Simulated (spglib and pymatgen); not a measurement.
Space group Pnma (No. 62); a = 10.055 Å, b = 11.701 Å, c = 14.847 Å, α = β = γ = 90.00°

```
atom  site  symmetry       x       y       z
----  ----  --------  ------  ------  ------
Cs      4c       .m.  0.0877  0.7500  0.4540
Cs      8d         1  0.0824  0.5149  0.1725
Co      4c       .m.  0.3132  0.2500  0.3936
I       4c       .m.  0.0297  0.2500  0.0118
I       8d         1  0.1906  0.0627  0.4347
I       4c       .m.  0.1668  0.2500  0.7375
I       4c       .m.  0.3613  0.2500  0.2224
```

Task: Expand the sites to the full conventional cell.

Result: 36 atoms, in fractional coordinates:

```json
[
 {"atom": "Cs", "x": "0.0877", "y": "0.7500", "z": "0.4540"},
 {"atom": "Cs", "x": "0.4123", "y": "0.2500", "z": "0.9540"},
 {"atom": "Cs", "x": "0.5877", "y": "0.7500", "z": "0.0460"},
 {"atom": "Cs", "x": "0.9123", "y": "0.2500", "z": "0.5460"},
 {"atom": "Cs", "x": "0.0824", "y": "0.5149", "z": "0.1725"},
 {"atom": "Cs", "x": "0.0824", "y": "0.9851", "z": "0.1725"},
 {"atom": "Cs", "x": "0.4176", "y": "0.0149", "z": "0.6725"},
 {"atom": "Cs", "x": "0.4176", "y": "0.4851", "z": "0.6725"},
 {"atom": "Cs", "x": "0.5824", "y": "0.5149", "z": "0.3275"},
 {"atom": "Cs", "x": "0.5824", "y": "0.9851", "z": "0.3275"},
 {"atom": "Cs", "x": "0.9176", "y": "0.0149", "z": "0.8275"},
 {"atom": "Cs", "x": "0.9176", "y": "0.4851", "z": "0.8275"},
 {"atom": "Co", "x": "0.1868", "y": "0.7500", "z": "0.8936"},
 {"atom": "Co", "x": "0.3132", "y": "0.2500", "z": "0.3936"},
 {"atom": "Co", "x": "0.6868", "y": "0.7500", "z": "0.6064"},
 {"atom": "Co", "x": "0.8132", "y": "0.2500", "z": "0.1064"},
 {"atom": "I", "x": "0.0297", "y": "0.2500", "z": "0.0118"},
 {"atom": "I", "x": "0.4703", "y": "0.7500", "z": "0.5118"},
 {"atom": "I", "x": "0.5297", "y": "0.2500", "z": "0.4882"},
 {"atom": "I", "x": "0.9703", "y": "0.7500", "z": "0.9882"},
 {"atom": "I", "x": "0.1906", "y": "0.0627", "z": "0.4347"},
 {"atom": "I", "x": "0.1906", "y": "0.4373", "z": "0.4347"},
 {"atom": "I", "x": "0.3094", "y": "0.5627", "z": "0.9347"},
 {"atom": "I", "x": "0.3094", "y": "0.9373", "z": "0.9347"},
 {"atom": "I", "x": "0.6906", "y": "0.0627", "z": "0.0653"},
 {"atom": "I", "x": "0.6906", "y": "0.4373", "z": "0.0653"},
 {"atom": "I", "x": "0.8094", "y": "0.5627", "z": "0.5653"},
 {"atom": "I", "x": "0.8094", "y": "0.9373", "z": "0.5653"},
 {"atom": "I", "x": "0.1667", "y": "0.2500", "z": "0.7375"},
 {"atom": "I", "x": "0.3333", "y": "0.7500", "z": "0.2375"},
 {"atom": "I", "x": "0.6667", "y": "0.2500", "z": "0.7625"},
 {"atom": "I", "x": "0.8333", "y": "0.7500", "z": "0.2625"},
 {"atom": "I", "x": "0.1387", "y": "0.7500", "z": "0.7224"},
 {"atom": "I", "x": "0.3613", "y": "0.2500", "z": "0.2224"},
 {"atom": "I", "x": "0.6387", "y": "0.7500", "z": "0.7776"},
 {"atom": "I", "x": "0.8613", "y": "0.2500", "z": "0.2776"}
]
```

Structure: Materials Project mp-569323, relaxed with DFT. (spglib and pymatgen; tolerance 0.01 Å.)
